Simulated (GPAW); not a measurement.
# 1 ML Cr on Ir(111), hcp site, 2 substrate layers: cost and accuracy of the functional, part 2 of 2

Two starts of 1 ML Cr on Ir(111), hcp site, 2 substrate layers are run at each set of the functional. What moves?

GPAW 26.7.0; several functionals; plane waves with GPAW's PAW setups, scalar-relativistic.

So far, largest spin moment in the augmentation sphere (μB): step 3 (rung 1 (LDA), start antiferro q=(0,1/2,0) +-) 1.97; step 5 (revPBE) 2.59; step 7 (PBE) 2.48.

## (8) Set 4 (RPBE), start ferro +

Level of this step: RPBE; plane waves with GPAW's PAW setups, scalar-relativistic (GPAW).

Input file order1.py:

```python
import json
import numpy as np
from ase import Atoms
from ase.parallel import paropen, parprint
from gpaw import GPAW

atoms = Atoms(['Ir', 'Ir', 'Cr'],
    cell=[[2.709068, 0.0, 0.0],
         [-1.354534, 2.346121, 0.0],
         [0.0, 0.0, 18.331949]],
    scaled_positions=[[0.0, 0.0, 0.381847],
         [0.666667, 0.333333, 0.502508],
         [0.0, 0.0, 0.618153]],
    pbc=True,
    magmoms=[0.0, 0.0, 2.5])
atoms.calc = GPAW(mode={'name': 'pw', 'ecut': 550},
    xc='RPBE',
    kpts={'size': (12, 12, 1), 'gamma': True},
    occupations={'name': 'fermi-dirac', 'width': 0.15},
    convergence={'density': 0.001, 'energy': 1e-05},
    maxiter=200,
    symmetry={'tolerance': 1e-4},
    txt='order1.txt')
e = atoms.get_potential_energy(force_consistent=True)
res = {'free_energy': e, 'energy_sigma0': atoms.get_potential_energy(), 'fermi_energy': atoms.calc.get_fermi_level()}
res['moments'] = atoms.get_magnetic_moments().tolist()
res['total'] = atoms.get_magnetic_moment()
parprint('site moments (muB):', np.round(res['moments'], 3))
parprint(f"total moment: {res['total']:.3f} muB")
parprint(f'free energy: {e:.6f} eV')
atoms.calc.write('order1.gpw')
with paropen('results.json', 'w') as f:
    json.dump(res, f)
```

The run is started by

```bash
OMP_NUM_THREADS=1 mpirun -n 2 gpaw python order1.py > order1.log
```

Numbers of over 12 decimals in the logs are rounded to 6 here.

What it wrote:

```text
site moments (muB): [-0.    -0.    -0.001]
total moment: -0.001 muB
free energy: -24.541020 eV

--- order1.txt ---
Input parameters:
  mode=PW(ecut=550),
  convergence={'density': 0.001, 'energy': 1e-05},
  kpts=MonkhorstPack(size=(12, 12, 1), gamma=True),
  maxiter=200,
  occupations=Occupations(name='fermi-dirac', width=0.15),
  symmetry=Symmetry(tolerance=0.0001),
  xc=XC(name='RPBE')

Diagonalizing LCAO Hamiltonian
[...]
|         14 |        -0.063 |     1.000 |        -0.064 |     1.000 |
|         15 |         0.258 |     1.000 |         0.258 |     1.000 |
[...]
|         24 |         2.730 |     0.000 |         2.730 |     0.000 |
|         25 |         6.007 |     0.000 |         6.007 |     0.000 |
|         26 |         6.654 |     0.000 |         6.654 |     0.000 |
|         27 |         7.802 |     0.000 |         7.802 |     0.000 |

No gap
No difference between direct/indirect transitions

[key lines of the parts left out:]
Free energy:     -24.541020
Converged in 38 steps
dipole moment: (-4.570687, -16.342466, 0.041236)  # |e|*Ang
Fermi level: 1.510
```

The job ended after 2.9 min (2 MPI ranks of Arm Neoverse N1, shared host; peak memory 0.5 GiB).

Read from the output:

```
final state : non-magnetic
```

After 38 cycles the seed has died away: no moment is left.

## (9) Set 4 (RPBE), start antiferro q=(0,1/2,0) +-

Input file order2.py:

```python
import json
import numpy as np
from ase import Atoms
from ase.parallel import paropen, parprint
from gpaw import GPAW

atoms = Atoms(['Ir', 'Ir', 'Ir', 'Ir', 'Cr', 'Cr'],
    cell=[[2.709068, 0.0, 0.0],
         [-2.709068, 4.692242, 0.0],
         [0.0, 0.0, 18.331949]],
    scaled_positions=[[0.0, 0.0, 0.381847],
         [0.0, 0.5, 0.381847],
         [0.666667, 0.1666665, 0.502508],
         [0.666667, 0.6666665, 0.502508],
         [0.0, 0.0, 0.618153],
         [0.0, 0.5, 0.618153]],
    pbc=True,
    magmoms=[0.0, 0.0, 0.0, 0.0, 2.5, -2.5])
atoms.calc = GPAW(mode={'name': 'pw', 'ecut': 550},
    xc='RPBE',
    kpts={'size': (12, 6, 1), 'gamma': True},
    occupations={'name': 'fermi-dirac', 'width': 0.15},
    convergence={'density': 0.001, 'energy': 1e-05},
    maxiter=200,
    symmetry={'tolerance': 1e-4},
    txt='order2.txt')
e = atoms.get_potential_energy(force_consistent=True)
res = {'free_energy': e, 'energy_sigma0': atoms.get_potential_energy(), 'fermi_energy': atoms.calc.get_fermi_level()}
res['moments'] = atoms.get_magnetic_moments().tolist()
res['total'] = atoms.get_magnetic_moment()
parprint('site moments (muB):', np.round(res['moments'], 3))
parprint(f"total moment: {res['total']:.3f} muB")
parprint(f'free energy: {e:.6f} eV')
atoms.calc.write('order2.gpw')
with paropen('results.json', 'w') as f:
    json.dump(res, f)
```

The run is started by

```bash
OMP_NUM_THREADS=1 mpirun -n 2 gpaw python order2.py > order2.log
```

What it wrote:

```text
site moments (muB): [ 0.052 -0.052 -0.031  0.031  2.62  -2.62 ]
total moment: 0.000 muB
free energy: -49.587846 eV

--- order2.txt ---
Input parameters:
  mode=PW(ecut=550),
  convergence={'density': 0.001, 'energy': 1e-05},
  kpts=MonkhorstPack(size=(12, 6, 1), gamma=True),
  maxiter=200,
  occupations=Occupations(name='fermi-dirac', width=0.15),
  symmetry=Symmetry(tolerance=0.0001),
  xc=XC(name='RPBE')

[...]
|         30 |         0.431 |     0.999 |         0.431 |     0.999 |
[...]
|         40 |         2.493 |     0.002 |         2.493 |     0.002 |
|         41 |         2.741 |     0.000 |         2.741 |     0.000 |
|         42 |         3.195 |     0.000 |         3.195 |     0.000 |
|        ... |               |           |               |           |
|         47 |         4.502 |     0.000 |         4.502 |     0.000 |

No gap
No difference between direct/indirect transitions

[key lines of the parts left out:]
Free energy:     -49.587846
Converged in 31 steps
dipole moment: (-9.091562, -32.562643, 0.080478)  # |e|*Ang
Fermi level: 1.521
```

Run time: 18 min. Hardware: 2 MPI ranks; peak memory 1 GiB.

Numbers from this step:

```yaml
magnetization: 0 μB
final_state: antiferromagnetic
largest_moment: 2.620 μB
```

This start lies -252.9 meV a seeded atom from the first, a change of -60.5 meV since set 3; its largest moment is 2.62 μB.

## (10) Set 5 (TPSS), start ferro +

order1.py is the script of step 8 with these lines changed:

```diff
@@ -16,3 +16,3 @@
 atoms.calc = GPAW(mode={'name': 'pw', 'ecut': 550},
-    xc='RPBE',
+    xc='TPSS',
     kpts={'size': (12, 12, 1), 'gamma': True},
@@ -21,2 +21,3 @@
     maxiter=200,
+    eigensolver='davidson',
     symmetry={'tolerance': 1e-4},
```

The run is started by

```bash
OMP_NUM_THREADS=1 mpirun -n 2 gpaw python order1.py > order1.log
```

What it wrote:

```text
Input parameters:
  mode=PW(ecut=550),
  convergence={'density': 0.001, 'energy': 1e-05},
  eigensolver=Davidson(niter=2),
  kpts=MonkhorstPack(size=(12, 12, 1), gamma=True),
  maxiter=200,
  occupations=Occupations(name='fermi-dirac', width=0.15),
  symmetry=Symmetry(tolerance=0.0001),
  xc=XC(name='TPSS')

Diagonalizing LCAO Hamiltonian
Converting LCAO to pw mode

       Cr

           Ir

       Ir

Atoms  # Å, Bohr magnetons
|   | symbol |        x |        y |         z |    initial magnetic moments |
[...]
|iter:   3|      21s |  -22.441276 | -0.12 | -0.42 |  +2.3397|
|iter:   4|      31s |  -14.680172 | -0.36 | -0.59 |  +2.3379|
|iter:   5|      42s |  -14.080393 | -1.09 | -0.75 |  +2.3030|
|iter:   6|      52s |  -13.155967 | -1.80 | -0.89 |  +2.2931|
[...]
[... 24 iterations left out ...]
[...]
|iter:  40|     407s |  -12.049395 | -3.38 | -2.75 |  +0.1312|
|iter:  41|     418s |  -12.046820 | -3.68 | -2.47 |  +0.0554|
|iter:  42|     428s |  -12.047054 | -3.70 | -2.78 |  +0.2121|
|iter:  43|     439s |  -12.048063 | -3.82 | -2.92 |  +0.1056|
|iter:  44|     449s |  -12.048836 | -4.32 | -3.19c|  +0.0960|
```

Wall time 7.9 min (2 MPI ranks); peak memory 0.8 GiB.

The run was cut off at its time limit.

It was cut off while still iterating. More time helps where the residual falls; where it has stalled, the mixing must change.

## (11) Set 5 (TPSS), start antiferro q=(0,1/2,0) +-

order2.py is the script of step 9 with these lines changed:

```diff
@@ -19,3 +19,3 @@
 atoms.calc = GPAW(mode={'name': 'pw', 'ecut': 550},
-    xc='RPBE',
+    xc='TPSS',
     kpts={'size': (12, 6, 1), 'gamma': True},
@@ -24,2 +24,3 @@
     maxiter=200,
+    eigensolver='davidson',
     symmetry={'tolerance': 1e-4},
```

The run is started by

```bash
OMP_NUM_THREADS=1 mpirun -n 2 gpaw python order2.py > order2.log
```

What it wrote:

```text
Input parameters:
  mode=PW(ecut=550),
  convergence={'density': 0.001, 'energy': 1e-05},
  eigensolver=Davidson(niter=2),
  kpts=MonkhorstPack(size=(12, 6, 1), gamma=True),
  maxiter=200,
  occupations=Occupations(name='fermi-dirac', width=0.15),
  symmetry=Symmetry(tolerance=0.0001),
  xc=XC(name='TPSS')

Diagonalizing LCAO Hamiltonian
Converting LCAO to pw mode

        Cr
          Cr
            Ir
              Ir

        Ir
          Ir

Atoms  # Å, Bohr magnetons
|   | symbol |         x |        y |         z |    initial magnetic moments |
[...]
- Maximum [total energy] change in last 3 cyles: 1e-05 eV / valence electron
- Maximum integral of absolute [eigenst]ate change: 4e-08 eV^2 / valence electron
maximum number of iterations: 200

SCF iterations
|iter     |      energy | eigst |  dens |  magmom |
|---------|-------------|-------|-------|---------|
|iter:   1|       0s |  116.326475 | +1.61 |       |  +0.0000|
|iter:   2|      80s | -127.520898 | +1.27 | -0.44 |  -0.0000|
|iter:   3|     160s |  -45.338630 | +0.01 | -0.44 |  +0.0000|
|iter:   4|     240s |  -37.724442 | +0.27 | -0.60 |  -0.0000|
|iter:   5|     320s |  -27.275771 | -0.73 | -0.67 |  -0.0000|
|iter:   6|     400s |  -25.253870 | -1.43 | -0.96 |  -0.0000|
```

Run time: 8.6 min. Hardware: 2 MPI ranks; peak memory 1.4 GiB.

The run was cut off at its time limit.

It was cut off while still iterating. More time helps where the residual falls; where it has stalled, the mixing must change.

## (12) The sets together

List, by row:

| set | functional | state from the first start | state from the second start | second less first (meV a seeded atom) | moment, first (μB) | moment, second (μB) | CPU time (s) |
| --- | --- | --- | --- | --- | --- | --- | --- |
| 1 | LDA | non-magnetic | antiferromagnetic | -58.77 | 1.68e-4 | 1.966 | 2864 |
| 2 | revPBE | non-magnetic | antiferromagnetic | -238.2 | 9.07e-4 | 2.591 | 2761 |
| 3 | PBE | non-magnetic | antiferromagnetic | -192.4 | 9.67e-4 | 2.485 | 2353 |
| 4 | RPBE | non-magnetic | antiferromagnetic | -252.9 | 8.18e-4 | 2.62 | 2483 |

## (13) Summary of results

| Item | Value |
| --- | --- |
| range of the moment in the table, second start | 1.97 to 2.62 μB |
| range of CPU time | 39 min to 48 min |
| range of the energy difference | -253 to -58.8 meV a seeded atom |

What this shows: For the second start the functionals give moments from 1.97 to 2.62 μB and energy differences from -253 to -58.8 meV a seeded atom, a spread that no finer setting would remove; all use the same cell, so differences in their own lattice constants don't enter. The second start ends lower on every set of the table. Set 5 gave no pair of finished runs and is missing from the table.

[Logs and program files are shortened in this print: banners, set-up blocks, solver, clock and traceback lines can be left out without a mark of their own.]

[Logs are printed without paths, hosts, clocks, repeated set-up lines and the standing remarks that a program may print on its own settings, such as how far it seeks lower states.]

[Hosts, paths, dates, database ids (printed as entryN), source tags and the programs' standing remarks are cut or masked in the printed files.]

[Where a cell is said to come from a database of computed structures, the database is the Materials Project.]
